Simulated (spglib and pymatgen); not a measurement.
Space group Pnma (No. 62); a = 11.6547 Å, b = 3.7095 Å, c = 10.2968 Å, α = β = γ = 90.00°

```
atom  site  symmetry       x       y       z
----  ----  --------  ------  ------  ------
Ce      4c       .m.  0.1999  0.2500  0.9168
Co      4c       .m.  0.0094  0.7500  0.2910
Co      4c       .m.  0.4854  0.2500  0.4040
Co      4c       .m.  0.1734  0.2500  0.2205
Co      4c       .m.  0.1982  0.2500  0.6156
Co      4c       .m.  0.4329  0.2500  0.0300
P       4c       .m.  0.1121  0.2500  0.4193
P       4c       .m.  0.3649  0.2500  0.2217
P       4c       .m.  0.1056  0.7500  0.1062
```

Primitive lattice vectors (Å):
```
11.6547   0.0000   0.0000
 0.0000   3.7095   0.0000
 0.0000   0.0000  10.2968
```

Problem. Compute the reciprocal basis b1, b2, b3 (a_i·b_j = 2π δ_ij).

Solution. rows in 1/Å:
```
0.5391  0.0000  0.0000
0.0000  1.6938  0.0000
0.0000  0.0000  0.6102
```

Zone volume 0.5572 Å⁻³.

Problem. How many irreducible k-points remain of a Γ-centred 4×12×6 mesh, with time reversal?

Solution. 84 of 288.

The structure is the DFT-relaxed one (GGA, GGA+U or r2SCAN) of Materials Project entry mp-1203867. Worked out with spglib and pymatgen to 0.01 Å.
